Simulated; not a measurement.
## YBe (built on the sites of a database entry of YMg): phonons and vibrational spectra

Aim: the vibrations of YBe (built on the sites of a database entry of YMg), their spectra, and whether the structure is stable.

Program: an electronic-structure code. Level of theory: DFT r2SCAN, scalar-relativistic, plane waves, PAW. Results are calculated unless marked as measured.

The structure was built from a prototype and need not be the compound's stable phase.

**1. Starting point**

The structure is cubic, space group Pm-3m (No. 221). Conventional cell: a = 3.572 Å, b = 3.572 Å, c = 3.572 Å, α = 90.00°, β = 90.00°, γ = 90.00°. Nearest to Y lie 8 Be at 3.09 Å. Be has 8 Y at 3.09 Å nearest. Farther neighbours are not listed.

Coordinates:

```cif
data_structure
_symmetry_space_group_name_H-M 'Pm-3m'
_symmetry_Int_Tables_number 221
_cell_length_a 3.5718
_cell_length_b 3.5718
_cell_length_c 3.5718
_cell_angle_alpha 90.000
_cell_angle_beta 90.000
_cell_angle_gamma 90.000
_cell_volume 45.57
loop_
_atom_site_label
_atom_site_type_symbol
_atom_site_symmetry_multiplicity
_atom_site_Wyckoff_symbol
_atom_site_fract_x
_atom_site_fract_y
_atom_site_fract_z
_atom_site_occupancy
Y1 Y 1 b 0.50000 0.50000 0.50000 1
Be1 Be 1 a 0.00000 0.00000 0.00000 1
```

**2. Bringing the structure to rest**

The cell and atoms are relaxed, since residual forces and stress would shift the frequencies.

The input, input.yaml:

```yaml
crystal:
  lattice:
    - [3.57183, 0.0, 0.0]
    - [0.0, 3.57183, 0.0]
    - [0.0, 0.0, 3.57183]
  atoms:
    - { symbol: "Y", position: [0.5, 0.5, 0.5] }
    - { symbol: Be, position: [0.0, 0.0, 0.0] }
kpoints:
  mp_grid: { grid: [10, 10, 10] }
hamiltonian:
  xc: r2scan
scf:
  occupations: { method: gaussian, width: 0.1 }
output:
  forces: true
  stress: true
  eigenvalues: true
  write_density: true
  write_potential: true
  elf: true
  volumetric_format: npy
relax:
  adjacent_minimum: "off"
  f_tol: 0.005
  max_steps: 80
  cell: { stress_tol: 0.05 }
```

Command:

```console
$ dft run input.yaml --threads 4 --pin off --max-ram 7168MiB --backend cpu --events-out ev --progress --plain --runs-dir out
```

Numbers of over 12 decimals in the logs are rounded to 6 here.

Log:

```text
Engine: dft, x86_64-unknown-linux-gnu
Pseudopotentials: kind: paw
Pseudopotential: Y, paw, valence charge 11, recommended cutoff 500 eV (meta_gga), Y.paw
Pseudopotential: Be, paw, valence charge 2, recommended cutoff 500 eV (meta_gga), Be.paw
Functional definition: r2SCAN
  parameter k0 = 0.174
  parameter k1 = 0.065
  parameter a1 = 4.9479
  exchange = r2scan_x(k0 = k0, k1 = k1, a1 = a1)
  correlation = r2scan_c
Crystal: 2 atoms, lattice volume = 45.569 Å³
Basis set: ecut = 500 eV, 1189 PW (Γ), exchange–correlation on 108×108×108 points (64 copies of the dense FFT grid, shifted against one another)
Bands: 11, of which v1, the nominal top of the filled ones, is band 7 counted from 1 (6 counted from 0)
Symmetry: 48 space group operations
Space group: Pm-3m (ITA 221), of the structure as read, at distance tolerance 3.6e-5 Å
k-points: 56 of 1000
Non-local potential: Y, projectors of the file, l = 0: 3, l = 1: 2, l = 2: 2, l = 3: 1
Non-local potential: Be, projectors of the file, l = 0: 2, l = 1: 2, l = 2: 1
PAW form: soft (Blöchl's): semilocal exchange-correlation on the pseudo side does not see the compensation charge
PAW frozen core: Y, regenerated for the run's functional (the file was generated under x = pbe(κ = 0.804, μ = 0.219515), c = pbe(β = 0.066725))
PAW frozen core: Be, regenerated for the run's functional (the file was generated under x = pbe(κ = 0.804, μ = 0.219515), c = pbe(β = 0.066725))
PAW one-centre angular grid: Y, 590 points (default); XC on 160 Gauss nodes
PAW one-centre angular grid: Be, 302 points (default); XC on 255 of its mesh's 2635 points in the sphere
Initial density: superposition of atomic densities (neutral atoms: chi_scale 0, normalization atom), corrected by the library's trained network
Initial wavefunctions: pseudopotential atomic-orbital guess
Functional: x = r2scan, c = r2scan; τ floored in thin density (d = 2e-4 eV/Å³)
SCF iter   1: F=—  HF=-3952.805673 eV  |F-HF|=—  |Δ(HF+E_count)|=         —  Δρ=4.70e-3  dr2=1.43e-2  dr2_τ=1.28e-2  ethr=1.77e-3  ⟨swp⟩=5.7  Hψ=3757  notcnv=0
preconditioner: auto → none  [metal: Δε(μ)=0.002 eV  Ē_g=5.096 eV  σ=0.100 eV  W_gap=0.01  n_scr=6 (ndim 8)  ℏωp=12.3 eV  f_vac=0.000  D(μ)=2.19/eV (n_scr^D=18)  sad-step TF]
SCF iter   2: F=—  HF=-3952.829006 eV  |F-HF|=—  |Δ(HF+E_count)|=   2.33e-2  Δρ=3.30e-3  dr2=7.44e-3  dr2_τ=1.42e-4  ethr=1.10e-4  ⟨swp⟩=2.1  Hψ=1460  notcnv=0  defer=11
SCF iter   3: F=—  HF=-3952.827936 eV  |F-HF|=—  |Δ(HF+E_count)|=   1.07e-3  Δρ=4.60e-4  dr2=1.07e-4  dr2_τ=2.57e-5  ethr=5.72e-5  ⟨swp⟩=2.2  Hψ=814  notcnv=0  defer=11
SCF iter   4: F=—  HF=-3952.828025 eV  |F-HF|=—  |Δ(HF+E_count)|=   8.85e-5  Δρ=2.01e-4  dr2=2.08e-5  dr2_τ=4.39e-7  ethr=8.23e-7  ⟨swp⟩=2.1  Hψ=943  notcnv=0  defer=11
SCF iter   5: F=—  HF=-3952.828042 eV  |F-HF|=—  |Δ(HF+E_count)|=   1.73e-5  Δρ=3.75e-5  dr2=6.96e-7  dr2_τ=1.38e-8  ethr=1.60e-7  ⟨swp⟩=2.2  Hψ=804  notcnv=0  defer=11
SCF iter   6: F=-3952.828042 eV  HF=-3952.828042 eV  |F-HF|=1.27e-8  |Δ(HF+E_count)|=   2.66e-7  Δρ=9.24e-6  dr2=6.51e-8  dr2_τ=9.90e-10  ethr=7.69e-10  ⟨swp⟩=9.3  Hψ=3937  notcnv=0
SCF 1 converged in 6 iterations: F = -3952.828042 eV  dr2 = 6.51e-8
  greatest PAW one-centre occupation: 0.996 electrons in one spin orbital (limit 2), on the Y atom at site 0 (counted from 0), in its partial waves of l = 0
relax step   1: F+E_penalty+E_count = -3952.82804225 eV  Δ(F+E_penalty+E_count) = +0.000e0 eV  max|allowed force component| = 6.409e-30 eV/Å  Δτ_max = 0.0000 Å  P = -6.406 GPa  Ω = 45.569 Å³  (6 SCF iters, dr2 threshold 1.00e-7 eV, accepted)
Crystal: 2 atoms, lattice volume = 39.224 Å³
Basis set: ecut = 500 eV, 1021 PW (Γ), exchange–correlation on 108×108×108 points (64 copies of the dense FFT grid, shifted against one another)
Initial density: handed on by an earlier stage of this run
Initial wavefunctions: those handed on with the density
iter 1 solved again at ethr=2.48e-5 eV; its pass at ethr=3.10e-3 eV (dr2=3.22e-3 eV) is discarded
SCF iter   1: F=—  HF=-3952.673439 eV  |F-HF|=—  |Δ(HF+E_count)|=         —  Δρ=3.06e-3  dr2=3.40e-3  dr2_τ=1.43e-1  ethr=2.48e-5  ⟨swp⟩=2.2  Hψ=4833  notcnv=0
preconditioner: auto → none  [metal: Δε(μ)=0.008 eV  Ē_g=5.591 eV  σ=0.100 eV  W_gap=0.05  n_scr=6 (ndim 8)  ℏωp=13.3 eV  f_vac=0.000  D(μ)=2.52/eV (n_scr^D=26)]
SCF iter   2: F=—  HF=-3952.936589 eV  |F-HF|=—  |Δ(HF+E_count)|=   2.63e-1  Δρ=2.35e-3  dr2=3.26e-3  dr2_τ=2.09e-4  ethr=2.48e-5  ⟨swp⟩=2.4  Hψ=1279  notcnv=0
SCF iter   3: F=—  HF=-3952.937463 eV  |F-HF|=—  |Δ(HF+E_count)|=   8.74e-4  Δρ=7.76e-4  dr2=2.60e-4  dr2_τ=3.44e-5  ethr=2.48e-5  ⟨swp⟩=2.3  Hψ=828  notcnv=0
SCF iter   4: F=—  HF=-3952.937527 eV  |F-HF|=—  |Δ(HF+E_count)|=   6.34e-5  Δρ=4.00e-4  dr2=1.06e-4  dr2_τ=1.43e-5  ethr=2.00e-6  ⟨swp⟩=2.0  Hψ=933  notcnv=0
SCF iter   5: F=—  HF=-3952.937519 eV  |F-HF|=—  |Δ(HF+E_count)|=   7.12e-6  Δρ=6.29e-5  dr2=1.46e-6  dr2_τ=1.86e-7  ethr=8.14e-7  ⟨swp⟩=2.2  Hψ=765  notcnv=0
SCF iter   6: F=-3952.937521 eV  HF=-3952.937520 eV  |F-HF|=1.37e-8  |Δ(HF+E_count)|=   1.02e-6  Δρ=1.52e-5  dr2=1.36e-7  dr2_τ=7.84e-9  ethr=1.54e-9  ⟨swp⟩=6.1  Hψ=3582  notcnv=0
the search or the solves at the SCF's close seem to have found levels that the self-consistency loop had missed (the run counts 1). By its estimate they hold under 1e-12 electrons; where the run keeps them, the occupations were computed again with them
SCF 2 converged in 6 iterations: F = -3952.937521 eV  dr2 = 1.36e-7
relax step   2: F+E_penalty+E_count = -3952.93752051 eV  Δ(F+E_penalty+E_count) = -1.095e-1 eV  max|allowed force component| = 1.252e-29 eV/Å  Δτ_max = 0.0000 Å  P = +1.820 GPa  Ω = 39.224 Å³  energy of the carried Pulay correction = +6.860e-4 eV  (6 SCF iters, dr2 threshold 2.00e-7 eV, accepted)
Crystal: 2 atoms, lattice volume = 40.471 Å³
iter 1 solved again at ethr=2.09e-6 eV; its pass at ethr=3.10e-3 eV (dr2=2.72e-4 eV) is discarded
SCF iter   1: F=—  HF=-3952.928850 eV  |F-HF|=—  |Δ(HF+E_count)|=         —  Δρ=8.31e-4  dr2=2.25e-4  dr2_τ=6.61e-3  ethr=2.09e-6  ⟨swp⟩=2.0  Hψ=4509  notcnv=0
preconditioner: auto → none  [metal: Δε(μ)=0.010 eV  Ē_g=5.464 eV  σ=0.100 eV  W_gap=0.06  n_scr=6 (ndim 8)  ℏωp=13.1 eV  f_vac=0.000  D(μ)=2.19/eV (n_scr^D=18)]
SCF iter   2: F=—  HF=-3952.943303 eV  |F-HF|=—  |Δ(HF+E_count)|=   1.45e-2  Δρ=4.24e-4  dr2=9.63e-5  dr2_τ=1.26e-5  ethr=1.73e-6  ⟨swp⟩=2.0  Hψ=1167  notcnv=0
SCF iter   3: F=—  HF=-3952.943324 eV  |F-HF|=—  |Δ(HF+E_count)|=   2.06e-5  Δρ=1.31e-4  dr2=5.55e-6  dr2_τ=4.29e-7  ethr=7.41e-7  ⟨swp⟩=1.7  Hψ=694  notcnv=0
SCF iter   4: F=—  HF=-3952.943328 eV  |F-HF|=—  |Δ(HF+E_count)|=   4.53e-6  Δρ=5.87e-5  dr2=2.48e-6  dr2_τ=1.78e-7  ethr=4.27e-8  ⟨swp⟩=2.1  Hψ=936  notcnv=0
SCF iter   5: F=-3952.943328 eV  HF=-3952.943328 eV  |F-HF|=9.13e-9  |Δ(HF+E_count)|=   4.89e-8  Δρ=1.02e-5  dr2=4.05e-8  dr2_τ=1.60e-9  ethr=1.54e-9  ⟨swp⟩=6.2  Hψ=3284  notcnv=0
SCF 3 converged in 5 iterations: F = -3952.943328 eV  dr2 = 4.05e-8
relax step   3: F+E_penalty+E_count = -3952.94332800 eV  Δ(F+E_penalty+E_count) = -5.807e-3 eV  max|allowed force component| = 3.648e-30 eV/Å  Δτ_max = 0.0000 Å  P = -0.248 GPa  Ω = 40.471 Å³  energy of the carried Pulay correction = +5.433e-4 eV  (5 SCF iters, dr2 threshold 2.00e-7 eV, accepted)
[...]
relax step   4: F+E_penalty+E_count = -3952.94346761 eV  Δ(F+E_penalty+E_count) = -1.396e-4 eV  max|allowed force component| = 2.897e-30 eV/Å  Δτ_max = 0.0000 Å  P = -0.006 GPa  Ω = 40.317 Å³  energy of the carried Pulay correction = +5.606e-4 eV  (3 SCF iters, dr2 threshold 1.54e-7 eV, accepted)
Initial wavefunctions: pseudopotential atomic-orbital guess (no wavefunctions were taken with the density)
iter 1 solved again at ethr=5.46e-8 eV; its pass at ethr=3.10e-3 eV (dr2=7.10e-6 eV) is discarded
SCF iter   1: F=—  HF=-3952.942933 eV  |F-HF|=—  |Δ(HF+E_count)|=         —  Δρ=1.48e-4  dr2=8.69e-7  dr2_τ=8.50e-6  ethr=5.46e-8  ⟨swp⟩=3.0  Hψ=5665  notcnv=0
SCF iter   2: F=—  HF=-3952.942937 eV  |F-HF|=—  |Δ(HF+E_count)|=   4.38e-6  Δρ=7.52e-5  dr2=2.22e-7  dr2_τ=4.29e-7  ethr=6.68e-9  ⟨swp⟩=2.0  Hψ=980  notcnv=0
SCF iter   3: F=—  HF=-3952.942938 eV  |F-HF|=—  |Δ(HF+E_count)|=   5.56e-7  Δρ=4.83e-6  dr2=9.77e-9  dr2_τ=3.10e-9  ethr=1.70e-9  ⟨swp⟩=2.1  Hψ=861  notcnv=0
SCF iter   4: F=—  HF=-3952.942938 eV  |F-HF|=—  |Δ(HF+E_count)|=   2.76e-9  Δρ=9.63e-7  dr2=2.31e-10  dr2_τ=6.92e-11  ethr=7.51e-11  ⟨swp⟩=3.0  Hψ=1005  notcnv=0
SCF iter   5: F=—  HF=-3952.942938 eV  |F-HF|=—  |Δ(HF+E_count)|=   1.06e-9  Δρ=5.87e-7  dr2=5.93e-11  dr2_τ=1.47e-11  ethr=1.00e-12  ⟨swp⟩=5.9  Hψ=2375  notcnv=0
SCF iter   6: F=-3952.942938 eV  HF=-3952.942938 eV  |F-HF|=3.64e-12  |Δ(HF+E_count)|=  2.54e-10  Δρ=5.16e-8  dr2=4.73e-13  dr2_τ=2.20e-13  ethr=1.00e-12  ⟨swp⟩=5.9  Hψ=2359  notcnv=0
SCF 5 converged in 6 iterations: F = -3952.942938 eV  dr2 = 4.73e-13
relax step   5: F+E_penalty+E_count = -3952.94293795 eV  Δ(F+E_penalty+E_count) = +5.297e-4 eV  max|allowed force component| = 8.094e-31 eV/Å  Δτ_max = 0.0000 Å  P = -0.009 GPa  Ω = 40.317 Å³  stress off target by 8.58e-3 GPa  SCF on the basis re-selected at this cell (its energy is not comparable with the rows above)  (6 SCF iters)
basis re-selected at this cell: Δ(F+E_penalty+E_count) = +5.297e-4 eV, ΔP = -0.003 GPa vs the last step (what re-selecting the basis moved, of the pressure what is left beyond the Pulay correction that the steps carried, after the strain that the cell walked since its last selection, with what the two solves' SCF thresholds leave and, on support functions, any second-order correction that the steps lacked; it is no m [...]
SCF converged after 6 iterations
Free energy (F): -3952.942938 eV
Harris-Foulkes:  -3952.942938 eV  (|F-HF|=3.64e-12)
Internal energy: -3952.931882 eV  (E = F + TS)
E sigma→0 (E₀):  -3952.937410 eV
Entropy (-TS):   -0.011056 eV (-5.528 meV/atom)
Fermi energy:    8.929644 eV
--- Per-component energies (eV) ---
  E_band       = -121.621290
  E_kinetic    = 322.298868
  E_local      = -626.782381  (includes V_loc(G=0)·N_el)
  E_nonlocal   = 54.099997
  E_hartree    = 204.601711
  E_xc         = -185.684783
  E_vxc        = -242.318382  (∫ρ·V_xc dr)
  E_paw        = -2902.524000  (= ΣΔE_a)
  E_vpaw       = -50.847558  (= ΣTr[D̂ρ^β])
  E_aug_tail   = 0.000003  (compensation charges beyond the density's cutoff)
  E_vtau       = 12.724731  (kinetic-family band-sum trace: ∫τ·v_τ [+ j·A + Jᵃ·Aᵃ] dr)
  E_ewald      = -818.775317
  E_core_change = -0.165981  (= ΣΔE_core)
  E_smearing   = -0.011056  (= −TS)
  E_closure    = -0.000000  (closes the sum)
  Σ components = -3952.942938   (vs F -3952.942938, Δ=0.00e0)
--- Forces (eV/Å), atoms counted from 1 ---
  atom   1  Y      0.00000000    -0.00000000     0.00000000
  atom   2  Be     0.00000000     0.00000000    -0.00000000
  max |Σ_I F_I| component: 1.54e-30 eV/Å
--- Stress (GPa, compression-positive) ---
       -0.008577       0.000000      -0.000000
        0.000000      -0.008577      -0.000000
       -0.000000      -0.000000      -0.008577
  P = ⅓ Tr σ = -0.0086 GPa (-0.086 kbar)
--- Band table (eV; the first three rows and the last of 56) ---
  k-point 0: bands = [... 3 lower, -14.0612, 2.3929, 8.9518, 8.9518, 13.3564, 13.3564, 13.3564, 14.2017]
  k-point 1: bands = [... 3 lower, -14.0565, 2.5544, 8.9042, 9.0259, 12.6881, 12.6881, 13.2212, 14.2324]
  k-point 2: bands = [... 3 lower, -14.0442, 3.0165, 8.5843, 9.2326, 11.8435, 11.8435, 13.2345, 14.3147]
  k-point 55: bands = [... 3 lower, -14.4051, 6.7856, 6.7856, 6.7856, 10.2518, 15.2263, 15.2263, 15.2263]
--- Relaxed structure (4 steps of the walk, 4 accepted, 1 SCFs on fresh bases) ---
  F+E_penalty+E_count = -3952.94293795 eV   max|allowed force component| = 8.094e-31 eV/Å   (the final SCF, on the basis selected at the relaxed cell)
  cell:  # Å, volume = 40.3171 Å³
    - [3.428965, 0, 0]
    - [0, 3.428965, 0]
    - [0, 0, 3.428965]
  atoms:
    - { symbol: Y, position: [0.5, 0.5, 0.5] }
    - { symbol: Be, position: [0, 0, 0] }
```

Wall time 15 s (4 threads of AMD EPYC 7R43, shared host); peak memory 0.45 GiB; 36 s of CPU time.

The steps of the relaxation:

| step | energy less that of the first step (eV) | largest force component (eV/Å) | pressure (GPa) | volume (Å³) |
| --- | --- | --- | --- | --- |
| 1 | 0.0000 | 0.0000 | -6.41 | 45.57 |
| 2 | -0.1095 | 0.0000 | 1.82 | 39.22 |
| 3 | -0.1153 | 0.0000 | -0.25 | 40.47 |
| 4 | -0.1154 | 0.0000 | -0.01 | 40.32 |
| 5* | -0.1149 | 0.0000 | -0.01 | 40.32 |

Relaxation steps marked * repeat the geometry before them on a plane-wave basis chosen anew for their cell, so energy and pressure can jump there.

The run keeps the 48 symmetry operations that it works with, so distortions that break them were not tested.

| conventional cell, symmetrised | before | after | change |
| --- | --- | --- | --- |
| a (Å) | 3.572 | 3.429 | -4.0 % |
| b (Å) | 3.572 | 3.429 | -4.0 % |
| c (Å) | 3.572 | 3.429 | -4.0 % |
| volume (Å³/atom) | 22.78 | 20.16 | -11.5 % |

The relaxed structure:

```cif
data_structure
_symmetry_space_group_name_H-M 'P 1'
_symmetry_Int_Tables_number 1
_cell_length_a 3.4290
_cell_length_b 3.4290
_cell_length_c 3.4290
_cell_angle_alpha 90.000
_cell_angle_beta 90.000
_cell_angle_gamma 90.000
_cell_volume 40.32
loop_
_atom_site_label
_atom_site_type_symbol
_atom_site_fract_x
_atom_site_fract_y
_atom_site_fract_z
_atom_site_occupancy
Y1 Y 0.50000 0.50000 0.50000 1
Be2 Be 0.00000 0.00000 0.00000 1
```

Numbers from this step:

| Quantity | Value |
| --- | --- |
| pressure | -0.008577 GPa |
| volume per atom | 20.16 Å³ |
| gap on the k-mesh | 0 eV |

Electrostatic potential energy in the ac plane at fractional y = 0.000, with atoms of Be within 0.2 Å of it. With pseudopotentials it is smooth inside the atoms' cores, unlike the true potential.

Ten even steps from '_' (-30 eV) to '@' (13 eV), each cell a mean:
```
____--##%%@@@@@@@@@@%%**::__
..--++%%@@@@@@@@@@@@%%##++::
****##%%@@@@@@@@@@@@@@%%##**
%%%%@@@@@@@@@@@@@@@@@@@@%%%%
@@@@@@@@@@@@@@@@@@@@@@@@@@@@
@@@@@@@@@@@@@@%%@@@@@@@@@@@@
@@@@@@@@@@@@%%%%%%@@@@@@@@@@
@@@@@@@@@@@@%%%%@@@@@@@@@@@@
@@@@@@@@@@@@@@@@@@@@@@@@@@@@
%%@@@@@@@@@@@@@@@@@@@@@@@@%%
####%%%%@@@@@@@@@@@@@@%%%%##
::--**%%@@@@@@@@@@@@@@##++--
____--##@@@@@@@@@@@@%%**--__
____::##%%@@@@@@@@@@%%**..__
```
Columns run along a (3.4 Å; values clipped at the 3rd and 97th percentile), rows up along c (3.4 Å). Atoms in or near the plane, at fractional coordinates: Be at (0.00, 0.00).

Valence density in the ac plane at fractional y = 0.000, with atoms of Be within 0.2 Å of it. It is the smooth field of the valence electrons, not physical close to the nuclei.

Ten even steps from '_' (0.05 e/Å³) to '@' (0.20 e/Å³), each cell a mean:
```
::++%%@@%%##**++**##@@@@%%==
##%%@@@@##**++++++**%%@@@@%%
@@@@@@%%**++++==++++##%%@@@@
@@%%%%##++====--====**##%%@@
####**++==--------====++**##
****++====--::::::--==++++**
++++++==--::::::::----==++++
****++==----::::::--==++++**
####**++==----::----==++**##
%%%%##**++==----====++**##%%
@@@@@@%%**++======++##%%@@@@
%%@@@@@@##**++++++**%%@@@@%%
--++@@@@%%##**++**##%%@@%%++
__--%%@@%%##**++**##@@@@##::
```
Columns run along a (3.4 Å), rows up along c (3.4 Å). Atoms in or near the plane, at fractional coordinates: Be at (0.00, 0.00).

ELF in the ac plane at fractional y = 0.000, with atoms of Be within 0.2 Å of it. It is the smooth field of the valence electrons, not physical close to the nuclei.

Values, 14 rows by 14 columns, each cell a mean:
```
0.01 0.04 0.22 0.57 0.73 0.75 0.75 0.75 0.75 0.75 0.70 0.49 0.17 0.03
0.12 0.20 0.41 0.63 0.71 0.71 0.69 0.69 0.70 0.71 0.70 0.59 0.36 0.17
0.45 0.51 0.60 0.66 0.66 0.63 0.59 0.57 0.59 0.63 0.67 0.66 0.59 0.49
0.71 0.70 0.69 0.65 0.58 0.49 0.41 0.39 0.43 0.50 0.60 0.67 0.70 0.70
0.76 0.75 0.70 0.61 0.47 0.33 0.24 0.21 0.25 0.35 0.50 0.63 0.71 0.75
0.77 0.74 0.68 0.56 0.38 0.23 0.14 0.11 0.15 0.25 0.43 0.59 0.70 0.75
0.77 0.74 0.67 0.53 0.34 0.18 0.10 0.08 0.11 0.21 0.39 0.57 0.69 0.75
0.77 0.74 0.68 0.55 0.37 0.21 0.13 0.10 0.14 0.24 0.41 0.59 0.69 0.75
0.77 0.75 0.70 0.60 0.45 0.31 0.21 0.18 0.23 0.33 0.49 0.63 0.71 0.75
0.73 0.72 0.70 0.65 0.55 0.45 0.37 0.34 0.38 0.47 0.58 0.66 0.71 0.73
0.54 0.58 0.64 0.67 0.65 0.60 0.55 0.53 0.56 0.61 0.65 0.66 0.63 0.57
0.16 0.25 0.45 0.64 0.70 0.70 0.68 0.67 0.68 0.70 0.69 0.60 0.41 0.22
0.01 0.05 0.25 0.58 0.72 0.75 0.74 0.74 0.74 0.75 0.70 0.51 0.20 0.04
0.00 0.01 0.16 0.54 0.73 0.77 0.77 0.77 0.77 0.76 0.71 0.45 0.12 0.01
```
Columns run along a (3.4 Å), rows up along c (3.4 Å). Atoms in or near the plane, at fractional coordinates: Be at (0.00, 0.00).

In this step the volume went from 22.78 to 20.16 Å³/atom.

**3. Bringing the structure to rest**

The relaxation is repeated from its end on the same settings, as a check that it has come to rest.

input.yaml, the sections that differ from step 2:

```yaml
crystal:
  lattice:
    - [3.4289650236, 0.0, 0.0]
    - [0.0, 3.4289650236, 0.0]
    - [0.0, 0.0, 3.4289650236]
  atoms:
    - { symbol: "Y", position: [0.5, 0.5, 0.5] }
    - { symbol: Be, position: [0.0, 0.0, 0.0] }
output:
  forces: true
  stress: true
  eigenvalues: true
# kpoints, hamiltonian, scf, relax: as in step 2
```

Log:

```text
[...]
Crystal: 2 atoms, lattice volume = 40.317 Å³
Basis set: ecut = 500 eV, 1021 PW (Γ), exchange–correlation on 108×108×108 points (64 copies of the dense FFT grid, shifted against one another)
Bands: 11, of which v1, the nominal top of the filled ones, is band 7 counted from 1 (6 counted from 0)
Symmetry: 48 space group operations
[...]
k-points: 56 of 1000
[...]
k-point 55: bands = [... 3 lower, -14.4051, 6.7856, 6.7856, 6.7856, 10.2518, 15.2263, 15.2263, 15.2263]
--- Relaxed structure (1 steps of the walk, 1 accepted, 1 SCFs on fresh bases) ---
[...]
cell:  # Å, volume = 40.3171 Å³
    - [3.4289650236, 0.0, 0.0]
    - [0.0, 3.4289650236, 0.0]
    - [0.0, 0.0, 3.4289650236]
  atoms:
    - { symbol: Y, position: [0.5, 0.5, 0.5] }
    - { symbol: Be, position: [0.0, 0.0, 0.0] }
[key lines of the parts left out:]
SCF converged after 4 iterations
Free energy (F): -3952.942938 eV
Fermi energy:    8.929644 eV
P = ⅓ Tr σ = -0.0086 GPa (-0.086 kbar)
```

Run time: 6.3 s. Hardware: 4 threads; peak memory 0.46 GiB.

Little changed from the start: no atom moved by 0.005 Å and no cell edge by 0.1 %.

Numbers from this step:

```
pressure : -0.008581 GPa
```

In this step the volume went from 20.16 to 20.16 Å³/atom.

(Continued in part 2 of 2.)

[Logs are printed without paths, hosts, clocks, repeated set-up lines and the standing remarks that a program may print on its own settings, such as how far it seeks lower states.]

[Hosts, paths, dates, database ids (printed as entryN), source tags and the programs' standing remarks are cut or masked in the printed files.]
